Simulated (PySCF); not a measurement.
Gas-phase reaction: Ge₂O₂ + 4 I₂ ⇌ 2 GeI₄ + 2 O

Energies from PySCF, thermal terms from the rigid-rotor harmonic-oscillator model, ideal gas at 1 bar. † marks an energy on the PBE0/def2-TZVP geometry and frequencies; other levels use their own. MP2 freezes the core. Open shells (unrestricted): O (multiplicity 3, electronic degeneracy 9); the rest are closed-shell singlets. Spin-orbit splitting is ignored; it lowers the true energy and changes the entropy of O. I: scalar-relativistic def2 core potential, no spin-orbit coupling. Ge: all electrons, no relativistic terms. Ge₂O₂: computed as isolated molecules; such fragments, hydroxides, amides, oligomers or adducts are transient or little studied in the gas. MP2 isn't extrapolated to the basis-set limit; its ΔH°(298 K) is 212.7 kJ in def2-SVP and 264.4 kJ in def2-TZVPP. The harmonic model lacks anharmonicity and excited electronic states, which grow with temperature; levels with a mode under 35 cm⁻¹ are left out. Soft modes under 120 cm⁻¹ make the harmonic entropy rough for GeI₄.

ΔH° and ΔS° at 298 K: MP2/def2-SVP† 213 kJ, -152 J/K; PBE/def2-SVP 402 kJ, -154 J/K; PBE0/def2-SVP† 264 kJ, -152 J/K; LDA/def2-TZVP† 532 kJ, -152 J/K; ωB97M-V/def2-TZVP† 356 kJ, -152 J/K.

Problem. With the heat capacities included, give log10 K (1 bar) at 600, 800, 1600, 1800, 2000 K from MP2/def2-SVP†, PBE/def2-SVP, PBE0/def2-SVP†, LDA/def2-TZVP†, ωB97M-V/def2-TZVP†.

Solution. 
```
T (K)  MP2/def2-SVP†  PBE/def2-SVP  PBE0/def2-SVP†  LDA/def2-TZVP†  ωB97M-V/def2-TZVP†
-----  -------------  ------------  --------------  --------------  ------------------
600            -26.1         -42.6           -30.5           -53.9               -38.6
800            -21.2         -33.6           -24.5           -42.0               -30.5
1600           -13.5         -19.8           -15.1           -23.9               -18.1
1800           -12.6         -18.2           -14.0           -21.8               -16.7
2000           -11.8         -16.9           -13.1           -20.1               -15.5
```
